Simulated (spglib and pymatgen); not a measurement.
```cif
data_B8Ce2Fe8
_chemical_formula_sum 'Ce2 Fe8 B8'
_space_group_name_H-M_alt 'P42/n :1'
_space_group_IT_number 86
_space_group_name_Hall 'P 4n -1n'
_cell_length_a 6.95899
_cell_length_b 6.95899
_cell_length_c 3.78074
_cell_angle_alpha 90.000
_cell_angle_beta 90.000
_cell_angle_gamma 90.000
loop_
_space_group_symop_operation_xyz
  'x, y, z'
  '-y+1/2, x+1/2, z+1/2'
  '-x, -y, z'
  'y+1/2, -x+1/2, z+1/2'
  '-x+1/2, -y+1/2, -z+1/2'
  'y, -x, -z'
  'x+1/2, y+1/2, -z+1/2'
  '-y, x, -z'
loop_
_atom_site_label
_atom_site_type_symbol
_atom_site_symmetry_multiplicity
_atom_site_Wyckoff_symbol
_atom_site_fract_x
_atom_site_fract_y
_atom_site_fract_z
_atom_site_occupancy
Ce1 Ce 2 a 0.00000 0.00000 0.00000 1
Fe1 Fe 8 g 0.61485 0.13017 0.10318 1
B1 B 8 g 0.33629 0.20292 0.10325 1
```

Question: Which lines does a powder of this crystal give with Cu Kα radiation (λ = 1.54184 Å)?

Answer: Simulated powder pattern, Cu Kα, λ = 1.54184 Å (kinematic, ideal powder, no thermal factors, no anomalous dispersion; the 30 strongest lines at most, above 1 %, up to 2θ = 90°):

```
2θ (°)  d (Å)  I/Imax (%)          hkl
------  -----  ----------  -----------
25.60   3.479          27        (200)
26.84   3.322          53        (101)
29.80   2.998         7.0        (111)
36.52   2.460          16        (220)
37.43   2.403         100  (121)+(211)
41.01   2.201          72  (310)+(130)
43.91   2.062          15        (221)
45.90   1.977          11        (301)
47.82   1.902         8.1  (131)+(311)
48.14   1.890         7.1        (002)
50.00   1.824          17        (102)
51.81   1.765         5.7        (112)
53.29   1.719          33  (321)+(231)
55.31   1.661         7.8        (202)
59.40   1.556         6.8  (240)+(420)
60.03   1.541          14  (141)+(411)
61.90   1.499         6.0        (222)
63.48   1.465         7.9        (302)
65.04   1.434          15  (312)+(132)
68.79   1.365          14  (510)+(150)
72.35   1.306          16  (501)+(431)
75.52   1.259         7.7  (412)+(142)
77.61   1.230         9.3        (440)
78.17   1.223         8.3  (251)+(521)
79.84   1.201         5.6  (242)+(422)
82.60   1.168         5.4  (213)+(123)
86.83   1.122         4.1        (223)
86.92   1.121         6.6  (342)+(502)
88.33   1.107         6.6  (512)+(152)
89.50   1.095         6.0  (611)+(161)
```

Structure: Materials Project mp-1006322, relaxed with DFT. (spglib and pymatgen; tolerance 0.01 Å.)
